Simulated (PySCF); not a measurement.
Gas-phase reaction: 3 H₂CSiH₂ + C₃H₈ + 4 H → 3 ethylsilane

Method: PySCF energies plus ideal-gas RRHO corrections (1 bar). † marks an energy on the PBE0/def2-TZVP geometry and frequencies; other levels use their own. MP2 freezes the core. 6-31G* has spherical d functions here. Open shells (unrestricted): H (multiplicity 2); the rest are closed-shell singlets. B3LYP is the form with VWN-RPA correlation. H₂CSiH₂: computed as isolated molecules; such fragments, hydroxides, amides, oligomers or adducts are transient or little studied in the gas. MP2 isn't extrapolated to the basis-set limit; its ΔH°(298 K) is -1397.3 kJ in def2-SVP and -1416.2 kJ in def2-TZVPP. The harmonic model lacks anharmonicity and excited electronic states, which grow with temperature; levels with a mode under 35 cm⁻¹ are left out. Internal rotation in C₃H₈, ethylsilane is treated as a harmonic vibration of one conformer, which makes the entropy rough.

```json
[
 {"level": "B3LYP/6-31G*", "ΔE electronic, kJ": "-1555", "ΔH°(298 K), kJ": "-1458", "ΔS°(298 K), J/K": "-570", "ΔG°(1800 K), kJ": "-373"},
 {"level": "B3LYP/def2-TZVP†", "ΔE electronic, kJ": "-1523", "ΔH°(298 K), kJ": "-1428", "ΔS°(298 K), J/K": "-568", "ΔG°(1800 K), kJ": "-349"},
 {"level": "HF/def2-TZVP†", "ΔE electronic, kJ": "-1387", "ΔH°(298 K), kJ": "-1292", "ΔS°(298 K), J/K": "-568", "ΔG°(1800 K), kJ": "-213"},
 {"level": "MP2/def2-SVP†", "ΔE electronic, kJ": "-1492", "ΔH°(298 K), kJ": "-1397", "ΔS°(298 K), J/K": "-568", "ΔG°(1800 K), kJ": "-318"},
 {"level": "PBE0/def2-QZVP†", "ΔE electronic, kJ": "-1536", "ΔH°(298 K), kJ": "-1441", "ΔS°(298 K), J/K": "-568", "ΔG°(1800 K), kJ": "-362"},
 {"level": "LDA/def2-TZVP†", "ΔE electronic, kJ": "-1636", "ΔH°(298 K), kJ": "-1541", "ΔS°(298 K), J/K": "-568", "ΔG°(1800 K), kJ": "-462"},
 {"level": "ωB97M-V/def2-TZVP†", "ΔE electronic, kJ": "-1561", "ΔH°(298 K), kJ": "-1466", "ΔS°(298 K), J/K": "-568", "ΔG°(1800 K), kJ": "-387"},
 {"level": "ωB97X-V/def2-TZVP†", "ΔE electronic, kJ": "-1591", "ΔH°(298 K), kJ": "-1496", "ΔS°(298 K), J/K": "-568", "ΔG°(1800 K), kJ": "-417"}
]
```
ΔH° is lowest at LDA/def2-TZVP† and highest at HF/def2-TZVP†. No reference value is set beside these.
